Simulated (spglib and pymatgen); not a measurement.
CaLaMgTaO₆: a form to analyse

```cif
data_Ca2La2Mg2O12Ta2
_chemical_formula_sum 'Ca2 La2 Mg2 Ta2 O12'
_space_group_name_H-M_alt 'Pc'
_space_group_IT_number 7
_space_group_name_Hall 'P -2yc'
_cell_length_a 5.58586
_cell_length_b 5.72764
_cell_length_c 9.68041
_cell_angle_alpha 90.000
_cell_angle_beta 125.233
_cell_angle_gamma 90.000
loop_
_atom_site_label
_atom_site_type_symbol
_atom_site_symmetry_multiplicity
_atom_site_Wyckoff_symbol
_atom_site_fract_x
_atom_site_fract_y
_atom_site_fract_z
_atom_site_occupancy
Ca1 Ca 2 a 0.75310 0.20440 0.74880 1
La1 La 2 a 0.23920 0.29990 0.24770 1
Mg1 Mg 2 a 0.99830 0.24650 0.49990 1
Ta1 Ta 2 a 0.49870 0.24300 0.99930 1
O1 O 2 a 0.65960 0.21770 0.24490 1
O2 O 2 a 0.26750 0.04700 0.45700 1
O3 O 2 a 0.83640 0.05370 0.04310 1
O4 O 2 a 0.16400 0.56090 0.45630 1
O5 O 2 a 0.74060 0.53550 0.04810 1
O6 O 2 a 0.34250 0.72530 0.25500 1
```

List the strongest reflections for Ag Kα radiation (λ = 0.560885 Å).

Simulated powder pattern, Ag Kα, λ = 0.560885 Å (kinematic, ideal powder, no thermal factors, no anomalous dispersion; the 30 strongest lines at most, above 1 %, up to 2θ = 30°):

```tsv
2θ (°)	d (Å)	I/Imax (%)	hkl
6.93	4.639	45	(011)
7.05	4.562	44	(-1 0 2)+(100)
9.01	3.569	4.5	(110)+(-1 1 2)
11.24	2.864	24	(020)
11.45	2.812	100	(-1 1 3)+(111)
11.53	2.793	25	(-2 0 2)
13.28	2.426	17	(120)+(-1 2 2)
13.45	2.394	8.8	(013)
13.46	2.393	19	(-2 1 1)+(-2 1 3)
13.51	2.384	10	(-1 0 4)+(102)
16.13	1.999	29	(-2 2 2)
16.31	1.977	17	(004)
17.61	1.832	8.5	(122)+(-1 2 4)
17.75	1.818	8.6	(-2 1 5)+(211)
17.80	1.812	4.3	(-3 0 2)+(-3 0 4)
18.32	1.761	6.0	(130)+(-1 3 2)
19.65	1.643	19	(131)+(-1 3 3)
19.85	1.627	13	(024)
19.99	1.616	29	(-3 1 1)+(-3 1 5)
20.02	1.614	14	(-2 0 6)+(202)
20.90	1.546	7.4	(-2 3 1)+(033)
21.10	1.531	5.4	(-3 2 4)+(-3 2 2)
23.01	1.406	18	(222)+(-2 2 6)
23.17	1.396	4.5	(-4 0 4)
24.20	1.338	4.2	(213)+(-2 1 7)
24.21	1.337	4.1	(-4 1 3)+(-4 1 5)
25.66	1.263	7.6	(-3 3 5)+(-3 3 1)
25.82	1.255	4.7	(-4 2 4)
25.90	1.252	11	(-1 1 7)+(115)
28.47	1.141	4.5	(-4 0 8)+(400)
```

Coordinates from mp-684801 of the Materials Project (computed, not measured). Worked out with spglib and pymatgen to 0.01 Å.
